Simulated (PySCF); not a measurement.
Gas-phase reaction: InCl₃ + H = InCl₂ + HCl

Energies from PySCF, thermal terms from the rigid-rotor harmonic-oscillator model, ideal gas at 1 bar. † marks an energy on the PBE0/def2-TZVP geometry and frequencies; other levels use their own. MP2 freezes the core. Open shells (unrestricted): H (multiplicity 2), InCl₂ (multiplicity 2); the rest are closed-shell singlets. B3LYP is the form with VWN-RPA correlation. In: scalar-relativistic def2 core potential, no spin-orbit coupling. InCl₂: computed as isolated molecules; such fragments, hydroxides, amides, oligomers or adducts are transient or little studied in the gas. MP2 isn't extrapolated to the basis-set limit; its ΔH°(298 K) is -39.5 kJ in def2-SVP and -51.1 kJ in def2-TZVPP. The harmonic model lacks anharmonicity and excited electronic states, which grow with temperature; levels with a mode under 35 cm⁻¹ are left out. Soft modes under 120 cm⁻¹ make the harmonic entropy rough for InCl₃, InCl₂.

ΔH° and ΔS° at 298 K: B3LYP/def2-TZVP† -96 kJ, 45 J/K; MP2/def2-SVP† -40 kJ, 45 J/K; PBE/def2-TZVP† -82 kJ, 45 J/K; PBE0/def2-TZVP -72 kJ, 45 J/K; ωB97M-V/def2-TZVP† -66 kJ, 45 J/K.

With the heat capacities included, give log10 K (1 bar) at 500, 600, 1000, 1400, 2000 K from B3LYP/def2-TZVP†, MP2/def2-SVP†, PBE/def2-TZVP†, PBE0/def2-TZVP, ωB97M-V/def2-TZVP†.


```json
[
 {"T (K)": "500", "B3LYP/def2-TZVP†": "12.3", "MP2/def2-SVP†": "6.4", "PBE/def2-TZVP†": "10.9", "PBE0/def2-TZVP": "9.8", "ωB97M-V/def2-TZVP†": "9.2"},
 {"T (K)": "600", "B3LYP/def2-TZVP†": "10.5", "MP2/def2-SVP†": "5.7", "PBE/def2-TZVP†": "9.4", "PBE0/def2-TZVP": "8.5", "ωB97M-V/def2-TZVP†": "7.9"},
 {"T (K)": "1000", "B3LYP/def2-TZVP†": "7.0", "MP2/def2-SVP†": "4.0", "PBE/def2-TZVP†": "6.3", "PBE0/def2-TZVP": "5.7", "ωB97M-V/def2-TZVP†": "5.4"},
 {"T (K)": "1400", "B3LYP/def2-TZVP†": "5.3", "MP2/def2-SVP†": "3.3", "PBE/def2-TZVP†": "4.8", "PBE0/def2-TZVP": "4.5", "ωB97M-V/def2-TZVP†": "4.2"},
 {"T (K)": "2000", "B3LYP/def2-TZVP†": "4.1", "MP2/def2-SVP†": "2.6", "PBE/def2-TZVP†": "3.7", "PBE0/def2-TZVP": "3.4", "ωB97M-V/def2-TZVP†": "3.3"}
]
```
